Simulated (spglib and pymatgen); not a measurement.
# Sm(FeP₃)₄: one structure

Space group Im-3 (No. 204); a = b = c = 7.7957 Å, α = β = γ = 90.00°

```csv
atom,site,symmetry,x,y,z
Sm,2a,m-3.,0.0000,0.0000,0.0000
Fe,8c,.-3.,0.2500,0.2500,0.2500
P,24g,m..,0.0000,0.3529,0.1509
```

### Question
List the spots of the zero-order Laue zone for the beam along [1 -1 0].

### Answer
one of each Friedel pair, out to 0.73 1/Å (kinematic intensities, thin crystal, no double diffraction; above 0.5 % of the strongest):

```
hkl     g (1/Å)  d (Å)  I (%)
------  -------  -----  -----
110       0.181  5.512    6.8
002       0.257  3.898    4.8
112       0.314  3.183    4.3
1 1 -2    0.314  3.183    4.3
220       0.363  2.756     87
222       0.444  2.250    5.8
2 2 -2    0.444  2.250    5.8
004       0.513  1.949     42
330       0.544  1.837    1.2
114       0.544  1.837    1.7
1 1 -4    0.544  1.837    1.7
332       0.602  1.662    0.8
3 3 -2    0.602  1.662    0.8
224       0.628  1.591    100
2 2 -4    0.628  1.591    100
440       0.726  1.378     16
```

Coordinates from mp-1105927 of the Materials Project (computed, not measured). Worked out with spglib and pymatgen to 0.01 Å.
